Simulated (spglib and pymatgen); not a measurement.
**TiBi₂O₅ in Cmc2₁**

Space group Cmc2₁ (No. 36); a = 15.847 Å, b = 5.582 Å, c = 5.518 Å, α = β = γ = 90.00°

| atom | site | symmetry | x | y | z |
|---|---|---|---|---|---|
| Ti | 4a | m.. | 0.0000 | 0.1911 | 0.2695 |
| Bi | 8b | 1 | 0.3301 | 0.2110 | 0.2331 |
| O | 8b | 1 | 0.0952 | 0.3500 | 0.3416 |
| O | 8b | 1 | 0.2494 | 0.4809 | 0.0115 |
| O | 4a | m.. | 0.0000 | 0.0882 | 0.9496 |

Generate every atomic position in the conventional cell.

32 atoms, in fractional coordinates:

```tsv
atom	x	y	z
Ti	0.0000	0.1911	0.2695
Ti	0.0000	0.8089	0.7695
Ti	0.5000	0.3089	0.7695
Ti	0.5000	0.6911	0.2695
Bi	0.1699	0.2890	0.7331
Bi	0.1699	0.7110	0.2331
Bi	0.3301	0.2110	0.2331
Bi	0.3301	0.7890	0.7331
Bi	0.6699	0.2110	0.2331
Bi	0.6699	0.7890	0.7331
Bi	0.8301	0.2890	0.7331
Bi	0.8301	0.7110	0.2331
O	0.0952	0.3500	0.3416
O	0.0952	0.6500	0.8416
O	0.4048	0.1500	0.8416
O	0.4048	0.8500	0.3416
O	0.5952	0.1500	0.8416
O	0.5952	0.8500	0.3416
O	0.9048	0.3500	0.3416
O	0.9048	0.6500	0.8416
O	0.2494	0.4809	0.0115
O	0.2494	0.5191	0.5115
O	0.2506	0.0191	0.5115
O	0.2506	0.9809	0.0115
O	0.7494	0.0191	0.5115
O	0.7494	0.9809	0.0115
O	0.7506	0.4809	0.0115
O	0.7506	0.5191	0.5115
O	0.0000	0.0882	0.9496
O	0.0000	0.9118	0.4496
O	0.5000	0.4118	0.4496
O	0.5000	0.5882	0.9496
```

Coordinates from mp-752676 of the Materials Project (computed, not measured). (spglib and pymatgen; tolerance 0.01 Å.)
